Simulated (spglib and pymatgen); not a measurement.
# CeIn2Ir: one structure

Given:

```xyz
8
Lattice="2.1934 -5.0506 0.0000 2.1934 5.0506 0.0000 0.0000 0.0000 8.2243" Properties=species:S:1:pos:R:3 pbc="T T T"
Ce     2.1934    -4.3596     6.1682
Ce     2.1934     4.3596     2.0561
In     2.1934    -1.4506     4.5227
In     2.1934     1.4506     3.7016
In     2.1934     1.4506     0.4106
In     2.1934    -1.4506     7.8138
Ir     2.1934    -2.8616     2.0561
Ir     2.1934     2.8616     6.1682
```

**Question.** What is the symmetry of this crystal? Give space group, standard cell and sites.

**Answer.** Orthorhombic, point group mmm, Pearson symbol oS16; the primitive cell holds 8 atoms. Sites, in one of the equivalent choices of origin:

Space group Cmcm (No. 63); a = 4.387 Å, b = 10.101 Å, c = 8.224 Å, α = β = γ = 90.00°

| atom | site | symmetry | x | y | z |
|---|---|---|---|---|---|
| Ce | 4c | m2m | 0.0000 | 0.0684 | 0.2500 |
| In | 8f | m.. | 0.0000 | 0.3564 | 0.0499 |
| Ir | 4c | m2m | 0.0000 | 0.2167 | 0.7500 |

Structure: Materials Project mp-21278, relaxed with DFT. By spglib and pymatgen, symprec 0.01 Å.
